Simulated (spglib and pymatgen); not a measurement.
Space group Cmc2₁ (No. 36); a = 5.0360 Å, b = 7.1261 Å, c = 13.2261 Å, α = 90.00°, β = 90.00°, γ = 90.00°

```tsv
atom	site	symmetry	x	y	z
Hg	4a	m..	0.0000	0.1703	0.5012
I	4a	m..	0.0000	0.1055	0.1340
Br	4a	m..	0.0000	0.4318	0.3768
```

In the conventional cell, repeated periodically, the Br atom at (0.0000, 0.4318, 0.3768) of the first cell is replaced by Sc; no atom relaxes.

Q: Which space group has the crystal after this change?

A: Monoclinic, point group m (order 2, from 4), Pearson symbol mP12. Geometry alone; nothing is said of energy. Sites in one of the equivalent settings:

Space group Pm (No. 6); a = 7.1261 Å, b = 5.0360 Å, c = 13.2261 Å, α = β = γ = 90.00°

```csv
atom,site,symmetry,x,y,z
Hg,1b,m,0.6703,0.5000,0.5012
Hg,1b,m,0.3297,0.5000,0.0012
I,1b,m,0.6055,0.5000,0.1340
I,1b,m,0.3945,0.5000,0.6340
Br,1b,m,0.9318,0.5000,0.3768
Br,1b,m,0.0682,0.5000,0.8768
Hg,1a,m,0.1703,0.0000,0.5012
Hg,1a,m,0.8297,0.0000,0.0012
I,1a,m,0.1055,0.0000,0.1340
I,1a,m,0.8945,0.0000,0.6340
Sc,1a,m,0.4318,0.0000,0.3768
Br,1a,m,0.5682,0.0000,0.8768
```

The structure is the DFT-relaxed one (GGA, GGA+U or r2SCAN) of Materials Project entry mp-570172. Worked out with spglib and pymatgen to 0.01 Å.
